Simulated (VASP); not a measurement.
# A VASP study of Ca2AsF (revPBE): structure first, properties next, part 6 of 6

Aim: relax Ca2AsF, then compute properties on the relaxed cell. The cell is invented: it takes the structure of a Materials Project entry for Ca2NF (space group 166 there), with some of its atoms replaced by other elements, volume scaled by an estimate. It may not be a known or stable phase.

VASP 6.6.1, plane waves and PAW; the level of theory is named at each step.

Still holding for the runs below: Spin-orbit coupling is off here; it would split degenerate levels, and it lifts a valence top of As p states by about 0.1 eV.

So far, gap on the k-mesh (eV): step 2 (rough relaxation of the start cell) 0.866; step 4 (second relaxation) 0.925; step 7 (total and projected DOS (revPBE)) 0.925; step 8 (vibrations at Γ (revPBE)) 0.925; step 9 (core levels (revPBE)) 0.925.

## 10. Band structure (TB-mBJ)

This step: TB-mBJ; plane waves and PAW (As, Ca_sv, F); invented cell (VASP 6.6.1).

Levels along the symmetry lines show where the bands peak and cross; KPOINTS_OPT computes them in the converged potential. TB-mBJ is a local potential fitted to gaps: it costs far less than a hybrid but gives no energy.

INCAR reads:

```
SYSTEM = Ca2AsF
PREC = Accurate
ENCUT = 520
EDIFF = 1E-06
NELM = 150
ISMEAR = 0
SIGMA = 0.05
LREAL = .FALSE.
ALGO = Normal
METAGGA = MBJ
LASPH = .TRUE.
NBANDS = 30
LORBIT = 11
LWAVE = .FALSE.
LCHARG = .FALSE.
KPAR = 2
```

POSCAR reads:

```
Ca2AsF
1.0
    2.1113442340      1.2189849389      6.1721939829
   -2.1113442340      1.2189849389      6.1721939829
    0.0000000000     -2.4379698778      6.1721939829
As Ca F
1 2 1
Direct
    0.0000000000      0.0000000000      0.0000000000
    0.2510598240      0.2510598240      0.2510598240
    0.7489401760      0.7489401760      0.7489401760
    0.5000000000      0.5000000000      0.5000000000
```

KPOINTS reads:

```
Automatic mesh
0
Gamma
6 6 6
0 0 0
```

KPOINTS_OPT reads:

```
Line mode
16
Line-mode
Reciprocal
  0.00000000   0.00000000   0.00000000 GAMMA
  0.50000000   0.00000000   0.00000000 L

  0.50000000   0.00000000   0.00000000 L
  0.50000000   0.19266984  -0.19266984 B1

  0.80733016   0.50000000   0.19266984 B
  0.50000000   0.50000000   0.50000000 Z

  0.50000000   0.50000000   0.50000000 Z
  0.00000000   0.00000000   0.00000000 GAMMA

  0.00000000   0.00000000   0.00000000 GAMMA
  0.34633492   0.00000000  -0.34633492 X

  0.65366508   0.34633492   0.00000000 Q
  0.50000000   0.50000000   0.00000000 F

  0.50000000   0.50000000   0.00000000 F
  0.65366508   0.65366508   0.19266984 P1

  0.65366508   0.65366508   0.19266984 P1
  0.50000000   0.50000000   0.50000000 Z

  0.50000000   0.00000000   0.00000000 L
  0.80733016   0.34633492   0.34633492 P
```

The projector-augmented-wave data sets are As, Ca_sv and F (PBE family, release 64).

On the command line:

```bash
> mpirun -np 2 vasp_std
```

The program printed:

```text
[banner, memory and clock lines left out]
running    2 mpi-ranks, on    1 nodes
 distrk:  each k-point on    1 cores,    2 groups
 distr:  one band on    1 cores,    1 groups

 POSCAR found type information on POSCAR AsCaF
 POSCAR found :  3 types and       4 ions
 [... a notice as in an earlier step ...]

 LDA part: xc-table for (None), standard interpolation
 POSCAR, INCAR and KPOINTS ok, starting setup
 FFT: planning ... GRIDC
 FFT: planning ... GRID_SOFT
 FFT: planning ... GRID
 WAVECAR not read
 entering main loop
       N       E                     dE             d eps       ncg     rms          rms(c)
DAV:   1     0.520090628459E+03    0.52009E+03   -0.15059E+04  1920   0.101E+03
DAV:   2     0.242691404006E+03   -0.27740E+03   -0.26466E+03  2104   0.298E+02
DAV:   3     0.222781823819E+03   -0.19910E+02   -0.19421E+02  3056   0.689E+01
DAV:   4     0.220563757514E+03   -0.22181E+01   -0.21841E+01  2956   0.155E+01
DAV:   5     0.220528642053E+03   -0.35115E-01   -0.35112E-01  2614   0.213E+00    0.625E+00
DAV:   6     0.218876256086E+03   -0.16524E+01   -0.15101E+01  3230   0.211E+01    0.615E+00
DAV:   7     0.219815521480E+03    0.93927E+00   -0.15321E+00  2278   0.845E+00    0.420E+00
DAV:   8     0.221260649832E+03    0.14451E+01   -0.27219E+00  2120   0.924E+00    0.307E+00
DAV:   9     0.221308009812E+03    0.47360E-01   -0.81771E-01  2182   0.439E+00    0.207E+00
DAV:  10     0.223237103638E+03    0.19291E+01   -0.10573E+00  2100   0.499E+00    0.224E+00
DAV:  11     0.222771557559E+03   -0.46555E+00   -0.15829E+00  2206   0.700E+00    0.142E+00
DAV:  12     0.222948391237E+03    0.17683E+00   -0.29263E-01  2202   0.252E+00    0.852E-01
DAV:  13     0.222211511198E+03   -0.73688E+00   -0.91327E-02  2198   0.173E+00    0.142E+00
DAV:  14     0.222212109169E+03    0.59797E-03   -0.13929E-01  2118   0.185E+00    0.711E-01
DAV:  15     0.222344605615E+03    0.13250E+00   -0.51600E-02  2064   0.982E-01    0.318E-01
DAV:  16     0.222401146637E+03    0.56541E-01   -0.17332E-02  2192   0.593E-01    0.429E-01
DAV:  17     0.222435413132E+03    0.34266E-01   -0.11967E-03  2166   0.176E-01    0.400E-01
DAV:  18     0.222441902611E+03    0.64895E-02   -0.10265E-03  2276   0.203E-01    0.321E-01
DAV:  19     0.222524549689E+03    0.82647E-01   -0.15110E-03  2100   0.185E-01    0.211E-01
DAV:  20     0.222635920674E+03    0.11137E+00   -0.43084E-03  2170   0.305E-01    0.176E-01
DAV:  21     0.222709380339E+03    0.73460E-01   -0.16279E-03  2374   0.218E-01    0.167E-01
DAV:  22     0.222838205629E+03    0.12883E+00   -0.37869E-03  2188   0.293E-01    0.215E-01
DAV:  23     0.222895815900E+03    0.57610E-01   -0.25006E-03  2298   0.260E-01    0.171E-01
DAV:  24     0.222863883807E+03   -0.31932E-01   -0.91647E-04  2118   0.147E-01    0.836E-02
DAV:  25     0.222812494327E+03   -0.51389E-01   -0.89138E-04  2194   0.140E-01    0.235E-02
DAV:  26     0.222792395505E+03   -0.20099E-01   -0.31611E-04  2360   0.957E-02    0.314E-02
DAV:  27     0.222840626140E+03    0.48231E-01   -0.72643E-04  2094   0.118E-01    0.673E-02
DAV:  28     0.222849875706E+03    0.92496E-02   -0.45153E-04  2230   0.105E-01    0.400E-02
DAV:  29     0.222849353340E+03   -0.52237E-03   -0.61517E-05  2108   0.370E-02    0.350E-02
DAV:  30     0.222837350338E+03   -0.12003E-01   -0.26466E-05  2270   0.269E-02    0.199E-02
[...]
DAV:  76     0.222811627738E+03   -0.71414E-04   -0.15413E-09   990   0.252E-04    0.309E-04
DAV:  77     0.222811536394E+03   -0.91345E-04   -0.18646E-09   996   0.220E-04    0.171E-04
DAV:  78     0.222811490795E+03   -0.45598E-04   -0.10271E-09   990   0.180E-04    0.156E-04
DAV:  79     0.222811391920E+03   -0.98876E-04   -0.16459E-09   996   0.204E-04    0.568E-05
DAV:  80     0.222811334147E+03   -0.57773E-04   -0.17291E-09   990   0.223E-04    0.475E-05
DAV:  81     0.222811322490E+03   -0.11657E-04   -0.40754E-10   996   0.126E-04    0.105E-04
DAV:  82     0.222811295409E+03   -0.27081E-04   -0.35212E-10   996   0.912E-05    0.653E-05
DAV:  83     0.222811280534E+03   -0.14874E-04   -0.16403E-10   996   0.674E-05    0.534E-05
DAV:  84     0.222811243608E+03   -0.36926E-04   -0.20748E-10   984   0.722E-05    0.881E-06
DAV:  85     0.222811229224E+03   -0.14384E-04   -0.23131E-10   978   0.809E-05    0.523E-06
DAV:  86     0.222811234049E+03    0.48245E-05   -0.81507E-11   978   0.431E-05    0.143E-05
DAV:  87     0.222811235024E+03    0.97554E-06   -0.18229E-11   978   0.226E-05
   1 F= 0.22281124E+03 E0= 0.22281124E+03  d E =-.644864E-14
 Start KPOINTS_OPT (optional k-point list driver)
k-point batch [1-32\144]
       N       E                     dE             ncg
DAV:   1    -0.423186811403E+04   -0.27865E+05     1920
DAV:   2    -0.134458528922E+05   -0.92140E+04     2124
DAV:   3    -0.140149740900E+05   -0.56912E+03     2800
DAV:   4    -0.140594221377E+05   -0.44448E+02     3194
DAV:   5    -0.140604998942E+05   -0.10778E+01     2408
DAV:   6    -0.140605064679E+05   -0.65737E-02     2678
DAV:   7    -0.140605066288E+05   -0.16093E-03     2470
DAV:   8    -0.140605066311E+05   -0.22274E-05     1936
DAV:   9    -0.140605066312E+05   -0.14753E-06     1404
[...]
k-point batch [129-144\144]
       N       E                     dE             ncg
DAV:   1     0.786206326397E+04   -0.17412E+05      960
DAV:   2     0.321196287338E+04   -0.46501E+04     1056
DAV:   3     0.291114363391E+04   -0.30082E+03     1448
DAV:   4     0.289440574137E+04   -0.16738E+02     1524
DAV:   5     0.289391586043E+04   -0.48988E+00     1246
DAV:   6     0.289391259775E+04   -0.32627E-02     1338
DAV:   7     0.289391250146E+04   -0.96286E-04     1246
DAV:   8     0.289391250044E+04   -0.10246E-05      976
DAV:   9     0.289391250039E+04   -0.43477E-07      708
```

It took 12 min on 2 MPI ranks of Intel Xeon 6975P-C (Granite Rapids), shared host; peak memory 0.96 GiB; 25 min of CPU time.

OUTCAR, selected parts (step 10):

```text
   NELECT =      32.0000    total number of electrons

 E-fermi :   3.2557

 k-point     1 :       0.0000    0.0000    0.0000
  band No.  band energies     occupation
    ...
     12      -2.0373      2.00000
     13      -2.0110      2.00000
     14       1.7030      2.00000
     15       3.0075      2.00000
     16       3.0075      2.00000
     17       5.7175      0.00000
     18       6.5708      0.00000
     19       6.5708      0.00000
     20       7.0416      0.00000
     21       7.1839      0.00000
    ...

  Total      -85.7405973    -85.7405660    -83.5750265      0.0000000     -0.0000000      0.0000000
  in kB    -1441.2817374  -1441.2812101  -1404.8789390      0.0000000     -0.0000000      0.0000000
  external PRESSURE =   -1429.1472955 kB  Pullay stress =       0.0000000 kB

 POSITION                                       TOTAL-FORCE (eV/Angst)
 -----------------------------------------------------------------------------------
      0.00000      0.00000      0.00000         0.000000     -0.000000      0.000000
      0.00000      0.00000      4.64877         0.000000     -0.000000      3.490431
      0.00000      0.00000     13.86781         0.000000      0.000000     -3.490431
      0.00000      0.00000      9.25829         0.000000      0.000000      0.000000
 -----------------------------------------------------------------------------------
    total drift:                                0.000000      0.000000     -0.000000

  FREE ENERGIE OF THE ION-ELECTRON SYSTEM (eV)
  ---------------------------------------------------
  free  energy   TOTEN  =       222.8112350243 eV

  energy  without entropy=      222.8112350243  energy(sigma->0) =      222.81123502

[... 8 parts as in an earlier step ...]

[... 9 further parts left out ...]
```

This functional is a potential without an energy, so its energies, forces and stress mean nothing and are not read.

This step gave:

| Property | Result |
| --- | --- |
| SCF cycles | 87 |
| bands | 30 |
| Fermi energy | 3.256 eV |
| least gap on mesh and path | 2.385 eV |
| least direct gap on mesh and path | 2.710 eV |
| conduction bottom at k | 0.5, 0.5, 0 |

Electronic bands along the path, in eV, zero at the valence-band top; v1 is the highest filled band, c1 the lowest empty one:

| point | v4 | v3 | v2 | v1 | c1 | c2 | c3 | c4 |
| --- | --- | --- | --- | --- | --- | --- | --- | --- |
| Γ | -5.02 | -1.30 | 0.00 | 0.00 | 2.71 | 3.56 | 3.56 | 4.03 |
| 0.47 of the way | -4.95 | -1.18 | -0.97 | -0.16 | 3.09 | 3.31 | 4.11 | 4.20 |
| L | -4.89 | -1.84 | -0.96 | -0.34 | 2.85 | 3.94 | 4.15 | 4.70 |
| 0.53 of the way | -4.89 | -1.62 | -0.91 | -0.85 | 3.36 | 3.90 | 4.00 | 4.41 |
| B1 | -4.89 | -1.40 | -1.17 | -0.86 | 3.30 | 3.74 | 4.38 | 4.56 |
| jump to B | -4.89 | -1.40 | -1.17 | -0.86 | 3.30 | 3.74 | 4.38 | 4.56 |
| 0.53 of the way | -4.90 | -1.30 | -0.92 | -0.28 | 3.22 | 3.28 | 3.66 | 4.38 |
| Z | -4.87 | -1.77 | -0.04 | -0.04 | 3.42 | 3.78 | 3.95 | 3.95 |
| 0.53 of the way | -4.95 | -1.52 | -0.02 | -0.02 | 3.06 | 3.70 | 3.70 | 3.87 |
| Γ | -5.02 | -1.30 | 0.00 | 0.00 | 2.71 | 3.56 | 3.56 | 4.03 |
| 0.53 of the way | -4.92 | -1.31 | -1.07 | -0.44 | 3.26 | 3.52 | 3.97 | 4.40 |
| X | -4.89 | -1.35 | -1.24 | -0.86 | 3.32 | 3.93 | 4.15 | 4.64 |
| jump to Q | -4.89 | -1.35 | -1.24 | -0.86 | 3.32 | 3.93 | 4.15 | 4.64 |
| 0.47 of the way | -4.90 | -1.64 | -0.86 | -0.71 | 2.77 | 3.92 | 4.35 | 4.75 |
| F | -4.91 | -1.76 | -0.87 | -0.33 | 2.39 | 3.97 | 4.51 | 4.68 |
| 0.53 of the way | -4.91 | -1.76 | -0.88 | -0.33 | 2.41 | 3.96 | 4.46 | 4.68 |
| P1 | -4.91 | -1.75 | -0.90 | -0.33 | 2.47 | 3.94 | 4.34 | 4.67 |
| 0.47 of the way | -4.90 | -1.31 | -0.96 | -0.18 | 2.89 | 3.63 | 3.72 | 4.29 |
| Z | -4.87 | -1.77 | -0.04 | -0.04 | 3.42 | 3.78 | 3.95 | 3.95 |
| jump to L | -4.89 | -1.84 | -0.96 | -0.34 | 2.85 | 3.94 | 4.15 | 4.70 |
| 0.47 of the way | -4.90 | -1.81 | -0.94 | -0.33 | 2.72 | 3.97 | 4.19 | 4.69 |
| P | -4.91 | -1.75 | -0.90 | -0.33 | 2.47 | 3.94 | 4.34 | 4.67 |

Of the projections kept (As, Ca, F), the largest for each band there; the rest of the weight can lie on other orbitals:

```
point      v4       v3       v2       v1       c1       c2       c3       c4
    Γ  F 0.98  As 0.64  As 0.68  As 0.68  Ca 0.55  Ca 0.97  Ca 0.97  Ca 0.95
    L  F 0.99  As 0.76  As 0.75  As 0.71  Ca 0.89  Ca 0.96  Ca 0.86  Ca 0.95
   B1  F 0.99  As 0.72  As 0.73  As 0.74  Ca 0.92  Ca 0.93  Ca 0.93  Ca 0.94
    B  F 0.99  As 0.72  As 0.73  As 0.74  Ca 0.92  Ca 0.93  Ca 0.93  Ca 0.94
    Z  F 0.98  As 0.74  As 0.69  As 0.69  Ca 0.93  Ca 0.92  Ca 0.96  Ca 0.96
    Γ  F 0.98  As 0.64  As 0.68  As 0.68  Ca 0.55  Ca 0.97  Ca 0.97  Ca 0.95
```

The gap moves by +1.46 eV against revPBE.

## 11. What came out

- relaxed volume: 23.83 Å³/atom
- relaxed conventional cell a, b, c: 4.223, 4.223, 18.517 Å; angles 90.0, 90.0, 120.0°
- space group after relaxing, within 0.02 Å: R-3m (No. 166)
- band gap: 0.925 eV, direct
- gap among the points of the DOS mesh alone, an upper bound: 0.925 eV
- highest zone-centre mode: 232 cm⁻¹
- imaginary zone-centre modes: 2, down to 105i cm⁻¹
- shallowest level of the frozen cores: As1 3d, 33.3 eV deep
- band gap (TB-mBJ): 2.39 eV, indirect (least direct gap of that run 2.71 eV)

With revPBE, Ca2AsF relaxes to 23.83 Å³/atom in space group R-3m (held by the symmetry of the run) and has a direct gap of 0.925 eV. Bands along the symmetry lines (revPBE): The path shows a direct gap of 0.92 eV (valence top at Γ, conduction bottom at Γ). Vibrations at Γ (revPBE): The highest mode in this list at Γ, 232.2 cm⁻¹, is mostly motion of Ca (100 % of the kinetic energy). 2 modes are imaginary, down to 105.4i cm⁻¹: the energy falls along them. Band structure (TB-mBJ): The path shows an indirect gap of 2.39 eV (valence top at Γ, conduction bottom at F). The least direct gap is 2.71 eV. The other levels ran on the cell relaxed with revPBE, and without spin-orbit coupling unless named. Semilocal functionals usually underestimate gaps. Spin-orbit coupling is left out; it would split some degenerate bands. Imaginary modes at Γ mean that the cell would distort to a lower symmetry. No search among competing phases was made. All values are for a static lattice at zero temperature.

[Lines on the potential files, build, host, timing and source positions are cut from VASP's logs without a mark.]

[Logs are printed without paths, hosts, clocks, repeated set-up lines and the standing remarks that a program may print on its own settings, such as how far it seeks lower states.]

[Hosts, paths, dates, database ids (printed as entryN), source tags and the programs' standing remarks are cut or masked in the printed files.]

[A measured line is paired with the nearest computed mode of its activity, which favours agreement.]

[In band tables of VASP the shares of atoms and orbitals are scaled to a sum of 1 inside the atoms' spheres.]
